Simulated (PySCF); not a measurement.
Gas-phase reaction: 2 InH + Cl2 + 2 F ⇌ 2 InCl + 2 HF

Method: PySCF energies (xtb for GFN2) plus ideal-gas RRHO corrections (1 bar). † marks an energy on the PBE0/def2-TZVP geometry and frequencies; other levels use their own. CCSD(T) freezes the core. Open shells (unrestricted): F (multiplicity 2, electronic degeneracy 6); the rest are closed-shell singlets. GFN2 has no spin-polarisation term. Spin-orbit splitting is ignored; it lowers the true energy and changes the entropy of F. In: scalar-relativistic def2 core potential, no spin-orbit coupling. InH: computed as isolated molecules; such fragments, hydroxides, amides, oligomers or adducts are transient or little studied in the gas. CCSD(T) isn't extrapolated to the basis-set limit; its ΔH°(298 K) is -1176.9 kJ in def2-SVP and -1237.3 kJ in def2-TZVPP. The harmonic model lacks anharmonicity and excited electronic states, which grow with temperature; levels with a mode under 35 cm⁻¹ are left out.

ΔH° and ΔS° at 298 K: BLYP/def2-TZVP† -1230 kJ, -115 J/K; CCSD(T)/def2-SVP† -1177 kJ, -115 J/K; CCSD(T)/def2-TZVPP† -1237 kJ, -115 J/K; GFN2-xTB -1058 kJ, -116 J/K; HF/def2-TZVP† -991 kJ, -115 J/K.

With the heat capacities included, give log10 K (1 bar) at 600, 1000, 1400, 1600, 1800 K from BLYP/def2-TZVP†, CCSD(T)/def2-SVP†, CCSD(T)/def2-TZVPP†, GFN2-xTB, HF/def2-TZVP†.


| T (K) | BLYP/def2-TZVP† | CCSD(T)/def2-SVP† | CCSD(T)/def2-TZVPP† | GFN2-xTB | HF/def2-TZVP† |
|---|---|---|---|---|---|
| 600 | 101.0 | 96.4 | 101.6 | 85.9 | 80.2 |
| 1000 | 58.1 | 55.3 | 58.4 | 48.9 | 45.6 |
| 1400 | 39.6 | 37.6 | 39.8 | 32.9 | 30.6 |
| 1600 | 33.7 | 32.0 | 34.0 | 27.9 | 25.9 |
| 1800 | 29.2 | 27.7 | 29.4 | 24.0 | 22.3 |
